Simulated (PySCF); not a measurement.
Gas-phase reaction: SiH2F2 + 2 C3H7 (n-propyl) ⇌ (CH3)2Si + 2 C2H5F

Computed with PySCF (xtb for GFN2) and rigid-rotor harmonic-oscillator thermochemistry at 1 bar. † marks an energy on the PBE0/def2-TZVP geometry and frequencies; other levels use their own. 6-31G* has spherical d functions here. Open shells (unrestricted): C3H7 (n-propyl) (multiplicity 2); the rest are closed-shell singlets. GFN2 has no spin-polarisation term. B3LYP is the form with VWN-RPA correlation. No R ln 2 is added for the mirror-image form of C3H7 (n-propyl), (CH3)2Si. (CH3)2Si: computed as isolated molecules; such fragments, hydroxides, amides, oligomers or adducts are transient or little studied in the gas. The harmonic model lacks anharmonicity and excited electronic states, which grow with temperature; levels with a mode under 35 cm⁻¹ are left out. Internal rotation in C3H7 (n-propyl), (CH3)2Si, C2H5F is treated as a harmonic vibration of one conformer, which makes the entropy rough. Warning, point group unlike the PBE0 one: C3H7 (n-propyl) (GFN2-xTB).

| level | ΔE electronic, kJ | ΔH°(298 K), kJ | ΔS°(298 K), J/K | ΔG°(1200 K), kJ |
|---|---|---|---|---|
| B3LYP/6-31G* | 129 | 149 | -9 | 167 |
| B3LYP/def2-TZVP† | 150 | 169 | -14 | 193 |
| BLYP/def2-TZVP† | 133 | 152 | -14 | 176 |
| GFN2-xTB | 84 | 108 | -24 | 148 |
| M06-2X/def2-TZVP† | 141 | 160 | -14 | 184 |
| PBE0/def2-SVP† | 109 | 128 | -14 | 152 |
| PBE0/def2-TZVP | 146 | 166 | -14 | 190 |
| r2SCAN/def2-TZVP† | 185 | 204 | -14 | 228 |
| LDA/def2-TZVP† | 88 | 107 | -14 | 131 |
ΔH° is lowest at LDA/def2-TZVP† and highest at r2SCAN/def2-TZVP†. No reference value is set beside these.
